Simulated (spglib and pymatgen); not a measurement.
```
CELL_PARAMETERS angstrom
      0.00000     5.41161     5.41161
      5.41161     0.00000     5.41161
      5.41161     5.41161     0.00000
ATOMIC_POSITIONS crystal
  Cr 0.12342 0.12342 0.12342
  Cr 0.62974 0.12342 0.12342
  Cr 0.12342 0.62974 0.12342
  Cr 0.12342 0.12342 0.62974
  Cd 0.50000 0.50000 0.50000
  Ag 0.75000 0.75000 0.75000
  Se 0.88941 0.88941 0.88941
  Se 0.33177 0.88941 0.88941
  Se 0.88941 0.33177 0.88941
  Se 0.88941 0.88941 0.33177
  Se 0.35929 0.35929 0.35929
  Se 0.92213 0.35929 0.35929
  Se 0.35929 0.92213 0.35929
  Se 0.35929 0.35929 0.92213
```

**Question.** Give the reciprocal lattice vectors (with 2π) and the volume of the Brillouin zone.

**Answer.** rows in 1/Å:
```
-0.5805   0.5805   0.5805
 0.5805  -0.5805   0.5805
 0.5805   0.5805  -0.5805
```

Zone volume 0.7826 Å⁻³.

**Question.** How many irreducible k-points remain of a Γ-centred 6×6×6 mesh, with time reversal?

**Answer.** 16 of 216.

Coordinates from mp-1226280 of the Materials Project (computed, not measured). Worked out with spglib and pymatgen to 0.01 Å.
